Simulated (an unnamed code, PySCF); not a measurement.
Potential energy curve for OH, doublet.

UKS-PBE = unrestricted PBE/cc-pVTZ (unnamed code); UKS-TPSSh = PySCF with unrestricted TPSSh/cc-pVTZ; MRCISD+Q = FIC MRCISD+Q on CASSCF(7,5)/cc-pVTZ, frozen core (unnamed code).

Energies relative to the lowest point of each curve near equilibrium, in kcal/mol; the last columns give the difference from MRCISD+Q:

| R / Å | UKS-PBE | UKS-TPSSh | MRCISD+Q | UKS-PBE − MRCISD+Q | UKS-TPSSh − MRCISD+Q |
|---|---|---|---|---|---|
| 0.73 | 64.2 | 62.4 | 60.9 | 3.3 | 1.5 |
| 0.78 | 35.9 | 34.5 | 33.2 | 2.6 | 1.3 |
| 0.83 | 17.8 | 16.8 | 15.8 | 2.0 | 1.0 |
| 0.88 | 7.1 | 6.4 | 5.8 | 1.3 | 0.6 |
| 0.92 | 2.3 | 2.0 | 1.6 | 0.7 | 0.4 |
| 0.95 | 0.5 | 0.4 | 0.3 | 0.3 | 0.1 |
| 0.97 | 0.0 | 0.0 | 0.0 | 0.0 | 0.0 |
| 1.00 | 0.0 | 0.2 | 0.5 | -0.4 | -0.2 |
| 1.03 | 0.9 | 1.3 | 1.7 | -0.8 | -0.4 |
| 1.06 | 2.5 | 3.1 | 3.7 | -1.2 | -0.6 |
| 1.14 | 9.0 | 10.1 | 11.2 | -2.2 | -1.1 |
| 1.21 | 16.4 | 18.0 | 19.4 | -3.0 | -1.4 |
| 1.31 | 28.4 | 30.6 | 32.2 | -3.7 | -1.6 |

UKS-PBE is furthest from MRCISD+Q at 1.31 (-3.7 kcal/mol, below); its mean absolute difference over the points is 1.7 kcal/mol.

UKS-TPSSh is furthest from MRCISD+Q at 1.31 (-1.6 kcal/mol, below); its mean absolute difference over the points is 0.8 kcal/mol.

The scan ran from 0.73 to 3.95 Å; beyond the distances shown one of the unrestricted levels run for this scan, shown here or not, changes its spin distribution in one step.
